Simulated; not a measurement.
DFT, PBE, plane waves, the program's default PAW files, spin-polarised: K3MnCrO8, supercell, atoms displaced (from the phase in space group 160, mp-757140) (O8K3CrMn), 13 atoms, spin-polarised from a ferromagnetic start (4 μB on Cr, 5 μB on Mn), ending non-magnetic. Basis and mesh were picked for this test and aren't claimed converged.

| Item | Value |
|---|---|
| cell | 7.95, 7.95, 7.95 Å; 43.4, 43.4, 43.4° |
| distance to the nearest atom | 1.57 to 2.82 Å |
| task | single point |
| k mesh | 4×4×4 |
| hamiltonian.xc | pbe |
| kind of files | paw |
| scf.occupations.method | fermi_dirac |
| scf.occupations.width | 0.05 eV |
| output.forces | true |
| magnetization.spin_polarized | true |
| binding of workers (--pin) | off |
| k-point pools (--kpoint-pools) | 1 |
| memory maximum (--max-ram) | 8GiB |
| accuracy | medium (default) |
| basis.precision | auto (default) |
| basis.xc_grid | 2 (default) |
| scf.eigensolver.kind | auto (default) |
| scf.convergence.dr2_threshold | 1e-07 (default) |
| scf.lower_state_search | light (default) |
| k-points after symmetry (for each spin) | 36 |
| bands at the start | 70 |
| electrons | 104 |
| plane waves at Γ | 4207 |
| cutoff (eV) | 420 |
| FFT grid | 54×54×54 |
| symmetry operations | 1 |

Settings of this run: scf.mixing.algorithm = anderson, scf.mixing.preconditioner = auto, scf.mixing.ndim = 1; 4 threads.

```tsv
iteration	dr2 (eV)	Hψ
1	1.69e1	21241
2	4.04e0	10448
3	1.90e0	7376
4	1.08e0	6158
5	6.41e-1	5743
6	3.88e-1	6126
7	2.44e-1	5750
8	1.55e-1	5852
9	9.86e-2	6147
10	6.30e-2	5177
11	4.08e-2	5174
12	2.64e-2	5173
13	1.69e-2	5040
14	1.12e-2	5040
…	…	…
29	2.57e-5	5040
30	1.74e-5	5040
31	1.18e-5	5040
32	8.05e-6	5040
33	5.48e-6	5040
34	3.74e-6	5040
35	2.55e-6	5040
36	1.74e-6	5051
…	…	…
50	9.34e-9	10368
51	6.46e-9	10368
52	4.47e-9	10368
53	3.09e-9	10368
54	2.14e-9	10368
55	1.49e-9	10368
56	1.03e-9	10368
57	7.80e-10	10368
```

It converged after 57 SCF iterations (all cycles of the run, searches included).

Question: Which change of one setting makes this cycle converge in far fewer steps?

Answer: This is not unique; one that fits is scf.mixing.ndim = 16 (18 SCF iterations (all cycles of the run, searches included)) or scf.mixing.ndim = not set (20 SCF iterations (all cycles of the run, searches included)), all else kept. The other changes of this size gave: scf.mixing.ndim = 4 (24). The first change moves the result by: energy under 0.001 meV/atom, forces (largest component) 0.015 meV/Å, magnetization under 0.001 μB/atom, absolute magnetization under 0.001 μB/atom. Counts are of single runs.

Keys are those of the program.
